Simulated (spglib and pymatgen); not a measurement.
**Ba3Ta2CoO9 in P-3m1**

```cif
data_Ba3CoO9Ta2
_chemical_formula_sum 'Ba3 Ta2 Co1 O9'
_space_group_name_H-M_alt 'P-3m1'
_space_group_IT_number 164
_space_group_name_Hall '-P 3 2"'
_cell_length_a 5.75180
_cell_length_b 5.75180
_cell_length_c 7.08185
_cell_angle_alpha 90.000
_cell_angle_beta 90.000
_cell_angle_gamma 120.000
loop_
_atom_site_label
_atom_site_type_symbol
_atom_site_symmetry_multiplicity
_atom_site_Wyckoff_symbol
_atom_site_fract_x
_atom_site_fract_y
_atom_site_fract_z
_atom_site_occupancy
Ba1 Ba 1 a 0.00000 0.00000 0.00000 1
Ba2 Ba 2 d 0.66667 0.33333 0.33911 1
Ta1 Ta 2 d 0.33333 0.66667 0.17784 1
Co1 Co 1 b 0.00000 0.00000 0.50000 1
O1 O 6 i 0.17016 0.34032 0.32678 1
O2 O 3 e 0.00000 0.50000 0.00000 1
```

Decompose the zone-centre vibrations into irreducible representations and say which are IR or Raman active.

Point group -3m, 15 atoms in the primitive cell, 45 modes. Γ = 4A1g + A2g + 5Eg + 2A1u + 8A2u + 10Eu. Acoustic: A2u + Eu. IR active: 7A2u + 9Eu. Raman active: 4A1g + 5Eg. Silent: A2g + 2A1u. (Labels as in phonopy's character tables, standard setting.)

Coordinates from mp-1214485 of the Materials Project (computed, not measured). By spglib and pymatgen, symprec 0.01 Å.
